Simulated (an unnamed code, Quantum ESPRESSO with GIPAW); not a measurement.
# Working through the 35Cl shielding tensor of Cs2LiScCl6

A GIPAW calculation (PBEsol, plane-wave PAW, Quantum ESPRESSO with GIPAW in a patched development version; no macroscopic shape term) gives this shielding tensor, in ppm and Cartesian axes, for one Cl site of Cs2LiScCl6 (atom 4; bound to ScLiCs4; site symmetry 4mm):

```
    499.77        0.00        0.00
      0.00      499.77        0.00
      0.00        0.00      814.50
```

The cell is the Fm-3m form of a database entry, atoms relaxed, static and at 0 K, with no spin-orbit coupling beside its heavy atoms.

**Task.** Find the isotropic shielding, the principal values, span and skew, and the reduced anisotropy and asymmetry.

1. The isotropic value is a third of the trace: (499.77 + 499.77 + 814.50) / 3 = 604.7 ppm.

2. Line positions depend to first order on the symmetric part alone, (σ + σᵀ)/2, which here differs from the tensor by rounding at most. Less the isotropic value it is

```
   -104.91        0.00        0.00
      0.00     -104.91        0.00
      0.00        0.00      209.82
```

3. For this traceless matrix D, let p = tr(D²)/6 = 11006 and q = det(D)/2 = 1154651. With φ = arccos(q / p^(3/2)) / 3 = 0.00°, the eigenvalues are 2√p cos(φ + 120°·m): 209.8, -104.9 and -104.9. So σ11 = 499.8, σ22 = 499.8 and σ33 = 814.5 ppm.

4. Span Ω = σ33 − σ11 = 314.7 ppm. Skew κ = 3(σ_iso − σ22)/Ω = 1.00.

5. In the Haeberlen order, zz is the value farthest from σ_iso (814.5), yy the nearest (499.8). The reduced anisotropy is σ_zz − σ_iso = 209.8 ppm and η = (σ_yy − σ_xx)/(σ_zz − σ_iso) = 0.00. η = 0 and κ = ±1 follow from the axis through the site.

6. From the shielding alone, a static powder pattern of a rigid site is 314.7 ppm wide, with its peak 314.7 ppm from the most shielded edge; the quadrupolar coupling of this nucleus reshapes it and can swamp it.

Measured cost of this study's runs, whether or not they are used above (PBEsol, Cs2LiScCl6, 10 atoms, k-mesh 3×3×3), on shared hosts:

| program | run | cutoff | hardware | runs | wall time |
| --- | --- | --- | --- | --- | --- |
| unnamed code | SCF and fields at the nuclei | 420 eV | 4 threads of AMD EPYC 9R45 (Zen 5) | 2 | 0.89 to 1 s each |
| unnamed code | relaxation of atoms | 420 eV | 4 threads of AMD EPYC 9R45 (Zen 5) | 1 | 1.4 s |

Each time is that of one step. Some steps read the files of earlier runs, which need not all be listed here.

[Banner, clock, file and message-heading lines were taken out of the pw.x and gipaw.x logs.]

[Logs are printed without paths, hosts, clocks, repeated set-up lines and the standing remarks that a program may print on its own settings, such as how far it seeks lower states.]

[Hosts, paths, dates, database ids (printed as entryN), source tags and the programs' standing remarks are cut or masked in the printed files.]

[This study's Quantum ESPRESSO runs used a patched development version (8.0dev).]
